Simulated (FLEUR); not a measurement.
Entries from a set of simulations; values are calculated unless marked as measured.

### Magnetic state of 1 ML Cr on Os(0001), fcc site, 1 substrate layers from several starts

The cell holds 4 atoms: 2 Os and 2 Cr. Cell: a = 2.734 Å, b = 5.468 Å, c = 16.125 Å, α = 90.0°, β = 90.0°, γ = 120.0°. pseudomorphic film on a typed substrate lattice, hard-sphere layer spacings, unrelaxed, 14 A of vacuum. Vacuum lies along c.

| Item | Value |
| --- | --- |
| method | PBE; all-electron FLAPW film, Dirac cores, scalar-relativistic bands (and 1 further level or step) |
| program | FLEUR MaX-R8.1 |
| settings of one run | kmax 3.6 1/bohr, gmax 10.8 1/bohr, muffin tin radii Os: 2.38, Cr: 2.38 bohr, lmax Os: [8, 6], Cr: [8, 6], hist occupations, smearing width 0.08 eV, mixer Anderson, mixing 0.03, max iterations 120, stop 2.00e-5 me/bohr³, film mode on, collinear spin, 12×6×1 k-mesh, mesh matched on, starting moments 0 0 2.5 -2.5 μB |
| cost | 4 runs, 33 min in all on 2 MPI ranks of Arm Neoverse V1, shared host (the runs of this entry) |
| notes | This is the lowest of 3 finished starts, no proof of the ground state. With one substrate layer the cell is a free-standing, unrelaxed film and no surface; fcc and hcp sites are then the same. |
| lowest state found | antiferromagnetic (initial antiferro q=(0,1/2,0) +-) |
| largest site spin moment | 2.62 μB |
| next finished state | ferromagnetic, with opposed induced moments, 196 meV a seeded atom higher |
| energy gained by spin polarisation | 196 meV a seeded atom |
| orbital moment on the atom of largest spin, along its spin (spin–orbit run) | -0.0143 μB |

The lowest state found is antiferromagnetic, reached from the start antiferro q=(0,1/2,0) +-, with moments up to 2.62 μB. The next finished state costs 196 meV a seeded atom.

[Hosts, paths, dates, database ids (printed as entryN), source tags and the programs' standing remarks are cut or masked in the printed files.]

[Where a cell is said to come from a database of computed structures, the database is the Materials Project.]
